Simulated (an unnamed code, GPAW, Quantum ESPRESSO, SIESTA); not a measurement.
## ZrBrN (P1, 6 atoms in the cell) computed with different codes at matched settings

Self-consistent single point.

```
CELL_PARAMETERS angstrom
      3.61974     0.00000     0.00000
      0.00000     4.11929     0.00000
      0.00000     0.00000     9.02239
ATOMIC_POSITIONS crystal
  Zr 0.99452 0.48775 0.09433
  Zr 0.49275 0.00589 0.89976
  Br 0.98100 0.98537 0.66943
  Br 0.50911 0.51379 0.33459
  N  0.99881 0.99624 0.03194
  N  0.52381 0.51095 0.96995
```

Shared settings, as the unnamed code writes them: kpoints.mp_grid.grid = 5 5 2; scf.occupations.method = fixed. Potentials and cutoffs stand in the table.

| code | model | pressure (GPa) | largest force (eV/Å) | gap on the mesh (eV) | cutoff |
|---|---|---|---|---|---|
| GPAW | PBEsol, GPAW PAW datasets PBEsol (made by gpaw-setup) | – | 1.550 | 1.905 | 950 eV |
| unnamed code | PBEsol, PAW files made with PBE | -2.16 | 1.591 | 1.907 | default |
| Quantum ESPRESSO | PBEsol, PseudoDojo standard norm-conserving (PBESOL) pseudopotentials | -2.01 | 1.603 | 1.915 | 85 Ry |
| SIESTA | GGA PBEsol, numerical atomic orbitals DZP, PseudoDojo PBEsol standard norm-conserving potentials (rewritten from UPF to PSML) | -0.28 | 1.832 | 1.730 | grid 400 Ry |

Size of the force on each atom (eV/Å): Sizes of forces hide their directions.

```
code                Zr1    Zr2    Br3    Br4     N5     N6
----------------  -----  -----  -----  -----  -----  -----
GPAW              1.234  0.770  0.233  0.686  0.817  1.550
unnamed           1.324  0.694  0.220  0.669  0.787  1.591
Quantum ESPRESSO  1.350  0.679  0.221  0.670  0.788  1.603
SIESTA            1.832  0.313  0.174  0.613  0.642  1.754
```

A dash marks a value that a program does not give, or that is left out as unsure.

Gaps are read on the mesh.

The spread over the programs that give each value: pressure within 1.88 GPa; largest force within 0.282 eV/Å; gap on the mesh within 0.185 eV.

SIESTA uses small atom-centred bases, whose incompleteness enters pressures, forces and empty levels differently from a plane-wave cutoff. The unnamed code's pressure is given at a fixed set of plane waves, as the other plane-wave codes print theirs; with its correction for the finite basis it is -2.07 GPa. The pressure of GPAW is left out: its cutoff lies under the one at which its stress was checked. In the pressure, SIESTA (by 1.81) lies more than 1 GPa from the median of the plane-wave programs. In the gap, SIESTA (by 0.177) lies more than 0.12 eV from the median of the plane-wave programs. In the force vectors, GPAW (by 0.102) and SIESTA (by 0.572) lie more than 0.08 eV/Å from the median of the plane-wave programs.

On the base mesh (5 4 2) the same programs gave: the unnamed code pressure -2.12 GPa, gap on the mesh 1.903 eV; Quantum ESPRESSO pressure -1.98 GPa, gap on the mesh 1.912 eV; GPAW gap on the mesh 1.902 eV; SIESTA pressure -0.24 GPa, gap on the mesh 1.726 eV.

The starting cell comes from a database of computed structures (which also holds hypothetical and non-ambient phases and stackings), without a prior relaxation at this level. Its atoms were displaced at random from the sites of space group no. 59.

Left out of this page: CP2K (on another mesh).

Keys are those of the unnamed code.
